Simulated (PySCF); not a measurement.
Gas-phase reaction: 3 GeF₄ + GeH₂ + H₂ = 4 GeHF₃

Energies from PySCF, thermal terms from the rigid-rotor harmonic-oscillator model, ideal gas at 1 bar. † marks an energy on the PBE0/def2-TZVP geometry and frequencies; other levels use their own. MP2 and CCSD(T) freeze the core. 6-31G* has spherical d functions here. All species are closed-shell singlets. B3LYP is the form with VWN-RPA correlation. Ge: all electrons, no relativistic terms. GeH₂, GeHF₃: computed as isolated molecules; such fragments, hydroxides, amides, oligomers or adducts are transient or little studied in the gas. MP2 isn't extrapolated to the basis-set limit; its ΔH°(298 K) is -234.4 kJ in def2-SVP and -235.9 kJ in def2-TZVPP. CCSD(T) isn't extrapolated to the basis-set limit; its ΔH°(298 K) is -221.1 kJ in def2-SVP and -222.0 kJ in def2-TZVPP. The harmonic model lacks anharmonicity and excited electronic states, which grow with temperature; levels with a mode under 35 cm⁻¹ are left out.

```csv
level,"ΔE electronic, kJ","ΔH°(298 K), kJ","ΔS°(298 K), J/K","ΔG°(2500 K), kJ"
B3LYP/def2-TZVP†,-241,-224,-82,-9
CCSD(T)/def2-TZVPP†,-239,-222,-82,-7
HF/6-31G*,-241,-221,-82,3
M06-2X/def2-TZVP†,-239,-222,-82,-7
MP2/def2-TZVPP†,-253,-236,-82,-21
PBE/def2-SVP,-255,-239,-84,-19
PBE/def2-TZVP†,-249,-232,-82,-17
PBE0/def2-QZVP†,-255,-238,-82,-23
PBE0/def2-SVP†,-269,-252,-82,-37
LDA/def2-TZVP†,-288,-271,-82,-56
ωB97M-V/def2-TZVP†,-243,-226,-82,-11
```
ΔH° is lowest at LDA/def2-TZVP† and highest at HF/6-31G*. No reference value is set beside these.
